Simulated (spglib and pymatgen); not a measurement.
```yaml
crystal:
  lattice:
    - [3.96225, 0.00000, 0.00000]
    - [0.00000, 7.14772, 2.87346]
    - [0.00000, -7.14772, 2.87346]
  atoms:
    - { symbol: La, position: [0.25000, 0.96017, 0.61177] }
    - { symbol: La, position: [0.75000, 0.61177, 0.96017] }
    - { symbol: Mo, position: [0.25000, 0.24982, 0.42500] }
    - { symbol: Mo, position: [0.75000, 0.42500, 0.24982] }
    - { symbol: N, position: [0.75000, 0.19895, 0.91645] }
    - { symbol: N, position: [0.25000, 0.91645, 0.19895] }
    - { symbol: N, position: [0.75000, 0.34330, 0.45682] }
    - { symbol: N, position: [0.25000, 0.45682, 0.34330] }
    - { symbol: N, position: [0.75000, 0.72591, 0.35379] }
    - { symbol: N, position: [0.25000, 0.35379, 0.72591] }
```

Problem. Give it as an XYZ file.

Solution. 
```xyz
10
Lattice="3.9623 0.0000 0.0000 0.0000 7.1477 2.8735 0.0000 -7.1477 2.8735" Properties=species:S:1:pos:R:3 pbc="T T T"
La     0.9906     2.4903     4.5169
La     2.9717    -2.4903     4.5169
Mo     0.9906    -1.2521     1.9391
Mo     2.9717     1.2521     1.9391
N      2.9717    -5.1285     3.2051
N      0.9906     5.1285     3.2051
N      2.9717    -0.8114     2.2991
N      0.9906     0.8114     2.2991
N      2.9717     2.6598     3.1025
N      0.9906    -2.6598     3.1025
```

The structure is the DFT-relaxed one (GGA, GGA+U or r2SCAN) of Materials Project entry mp-989603. Analysis: spglib and pymatgen, 0.01 Å.
